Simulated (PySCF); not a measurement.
Gas-phase reaction: N2 + 4 CO2 → 2 NO2 + 4 CO

Method: PySCF energies plus ideal-gas RRHO corrections (1 bar). The comparison is the NASA 1993 polynomial table, which mixes measured and estimated data. † marks an energy on the PBE0/def2-TZVP geometry and frequencies; other levels use their own. MP2 freezes the core. 6-31G* has spherical d functions here. Open shells (unrestricted): NO2 (multiplicity 2); the rest are closed-shell singlets. B3LYP is the form with VWN-RPA correlation. MP2 isn't extrapolated to the basis-set limit.

```
level           ΔH°(298 K), kJ
--------------  --------------
table                   1200.3
B3LYP/6-31G*            1197.1
HF/def2-TZVP†                …
MP2/def2-SVP†           1260.1
PBE/def2-TZVP†               …
PBE0/def2-TZVP               …
```

**Question.** Complete the blanks.

**Answer.** 
- HF/def2-TZVP†, ΔH°(298 K), kJ: 1199.5
- PBE/def2-TZVP†, ΔH°(298 K), kJ: 1201.0
- PBE0/def2-TZVP, ΔH°(298 K), kJ: 1234.7
